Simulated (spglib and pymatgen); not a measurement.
Space group P6/mmm (No. 191); a = b = 5.429 Å, c = 4.393 Å, α = β = 90.00°, γ = 120.00°

```tsv
atom	site	symmetry	x	y	z
La	1a	6/mmm	0.0000	0.0000	0.0000
Pt	2c	-6m2	0.3333	0.6667	0.0000
Pt	3g	mmm	0.5000	0.5000	0.5000
```

Task: Describe the stacking of atomic layers parallel to (001) and the surface mesh of an ideal cut.

Result: Surface mesh 5.429 Å × 5.429 Å, angle 120.0°, area 25.52 Å². The stacking repeats (up to a lateral shift) every 4.393 Å. Layers (atoms within 0.1 Å grouped), per mesh:

```tsv
layer	height (Å)	atoms	gap to next (Å)
1	0.00	La Pt2	2.20
2	2.20	Pt3	2.20
```

Structure: Materials Project mp-1832, relaxed with DFT. (spglib and pymatgen; tolerance 0.01 Å.)
